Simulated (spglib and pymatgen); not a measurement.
This cell was written in a non-standard basis with a shifted origin.

```
Pr(Mo3Se4)2
1.0
    0.00000     0.00000    12.06605
    4.79013     2.76559     4.02202
    4.79013     8.29676     0.00000
Mo Pr Se
6 1 8
Direct
  0.62172   0.17607   0.53022
  0.42033   0.22228   0.66902
  0.09652   0.19371   0.16020
  0.28153   0.63868   0.20641
  0.43671   0.73110   0.48401
  0.29791   0.14750   0.02140
  0.85912   0.68489   0.34521
  0.48118   0.56718   0.08874
  0.23706   0.80260   0.60168
  0.10052   0.68489   0.34521
  0.61772   0.68489   0.34521
  0.73765   0.79777   0.97586
  0.10700   0.68972   0.97103
  0.98059   0.57201   0.71456
  0.61124   0.68006   0.71939
```

Task: Reduce this cell to its standard setting and name the space group.

Result: Trigonal, point group -3, Pearson symbol hR15; the primitive cell holds 15 atoms. Sites, in one of the equivalent choices of origin:

Space group R-3, hexagonal axes (No. 148); a = 9.5803 Å, b = 9.5803 Å, c = 12.0661 Å, α = 90.00°, β = 90.00°, γ = 120.00°

| atom | site | symmetry | x | y | z |
|---|---|---|---|---|---|
| Pr | 3a | -3. | 0.0000 | 0.0000 | 0.0000 |
| Mo | 18f | 1 | 0.0154 | 0.1696 | 0.4070 |
| Se | 6c | 3. | 0.0000 | 0.0000 | 0.2414 |
| Se | 18f | 1 | 0.3726 | 0.0016 | 0.2495 |

Structure: Materials Project mp-1103960, relaxed with DFT. (spglib and pymatgen; tolerance 0.01 Å.)
